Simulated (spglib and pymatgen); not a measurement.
Space group Pm-3m (No. 221); a = b = c = 6.0804 Å, α = β = γ = 90.00°

| atom | site | symmetry | x | y | z |
|---|---|---|---|---|---|
| Ce | 3c | 4/mm.m | 0.0000 | 0.5000 | 0.5000 |
| Ga | 1b | m-3m | 0.5000 | 0.5000 | 0.5000 |
| Br | 3d | 4/mm.m | 0.0000 | 0.0000 | 0.5000 |

Problem. Describe the stacking of atomic layers parallel to (211) and the surface mesh of an ideal cut.

Solution. Surface mesh 8.599 Å × 10.532 Å, angle 90.0°, area 90.56 Å². The stacking repeats (up to a lateral shift) every 2.482 Å. Layers (atoms within 0.1 Å grouped), per mesh:

```csv
layer,height (Å),atoms,gap to next (Å)
1,0.00,Ce2 Br2,1.24
2,1.24,Ga Br Ce,1.24
```

The structure is the DFT-relaxed one (GGA, GGA+U or r2SCAN) of Materials Project entry mp-569898. Worked out with spglib and pymatgen to 0.01 Å.
